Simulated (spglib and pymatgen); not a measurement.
Space group R3m, hexagonal axes (No. 160); a = 7.1798 Å, b = 7.1798 Å, c = 25.4651 Å, α = 90.00°, β = 90.00°, γ = 120.00°

```json
[
 {"atom": "Ca", "site": "9b", "symmetry": ".m", "x": "0.5001", "y": "0.0003", "z": "0.0018"},
 {"atom": "Ca", "site": "9b", "symmetry": ".m", "x": "0.1830", "y": "0.3659", "z": "0.1122"},
 {"atom": "Ca", "site": "9b", "symmetry": ".m", "x": "0.0327", "y": "0.5163", "z": "0.2242"},
 {"atom": "Si", "site": "3a", "symmetry": "3m", "x": "0.0000", "y": "0.0000", "z": "0.2214"},
 {"atom": "Si", "site": "3a", "symmetry": "3m", "x": "0.0000", "y": "0.0000", "z": "0.0073"},
 {"atom": "Si", "site": "3a", "symmetry": "3m", "x": "0.0000", "y": "0.0000", "z": "0.7863"},
 {"atom": "O", "site": "3a", "symmetry": "3m", "x": "0.0000", "y": "0.0000", "z": "0.0729"},
 {"atom": "O", "site": "9b", "symmetry": ".m", "x": "0.5425", "y": "0.0850", "z": "0.0968"},
 {"atom": "O", "site": "9b", "symmetry": ".m", "x": "0.1256", "y": "0.2512", "z": "0.2010"},
 {"atom": "O", "site": "3a", "symmetry": "3m", "x": "0.0000", "y": "0.0000", "z": "0.2857"},
 {"atom": "O", "site": "9b", "symmetry": ".m", "x": "0.5414", "y": "0.0829", "z": "0.3186"},
 {"atom": "O", "site": "3a", "symmetry": "3m", "x": "0.0000", "y": "0.0000", "z": "0.8521"},
 {"atom": "O", "site": "3a", "symmetry": "3m", "x": "0.0000", "y": "0.0000", "z": "0.5002"},
 {"atom": "O", "site": "3a", "symmetry": "3m", "x": "0.0000", "y": "0.0000", "z": "0.3860"},
 {"atom": "O", "site": "3a", "symmetry": "3m", "x": "0.0000", "y": "0.0000", "z": "0.6157"}
]
```

Which lines does a powder of this crystal give with Mo Kα radiation (λ = 0.71073 Å)?

Simulated powder pattern, Mo Kα, λ = 0.71073 Å (kinematic, ideal powder, no thermal factors, no anomalous dispersion; the 30 strongest lines at most, above 1 %, up to 2θ = 45°):

```csv
2θ (°),d (Å),I/Imax (%),hkl
6.75,6.040,18,(1 0 -1 1)
13.22,3.086,73,(0 2 -2 1)
13.51,3.020,24,(2 0 -2 2)
14.43,2.829,77,(0009)
14.62,2.794,100,(0 2 -2 4)
15.39,2.654,76,(2 0 -2 5)
17.30,2.363,8.8,(0 2 -2 7)
18.39,2.224,30,(2 0 -2 8)
18.40,2.222,17,(1 1 -2 9)
18.55,2.205,14,(2 1 -3 4)
19.17,2.134,12,(1 2 -3 5)
20.33,2.013,17,(3 0 -3 3)+(0 3 -3 3)
20.78,1.970,27,(0 2 -2 10)
22.00,1.862,15,(0 3 -3 6)+(3 0 -3 6)
22.07,1.857,8.5,(2 0 -2 11)
22.84,1.795,88,(2 2 -4 0)
24.54,1.672,12,(3 0 -3 9)+(0 3 -3 9)
24.76,1.657,41,(0 2 -2 13)
26.16,1.570,28,(2 0 -2 14)
27.12,1.516,45,(2 2 -4 9)
27.22,1.510,15,(4 0 -4 4)
27.66,1.487,15,(0 4 -4 5)
29.10,1.415,7.8,(0 0 0 18)
33.94,1.218,9.9,(4 0 -4 13)
35.00,1.182,10,(0 4 -4 14)
35.82,1.156,15,(2 4 -6 4)
36.16,1.145,16,(4 2 -6 5)
37.31,1.111,20,(2 2 -4 18)
41.30,1.008,9.3,(2 4 -6 13)
42.20,0.987,9.3,(4 2 -6 14)
```

The structure is the DFT-relaxed one (GGA, GGA+U or r2SCAN) of Materials Project entry mp-558273. By spglib and pymatgen, symprec 0.01 Å.
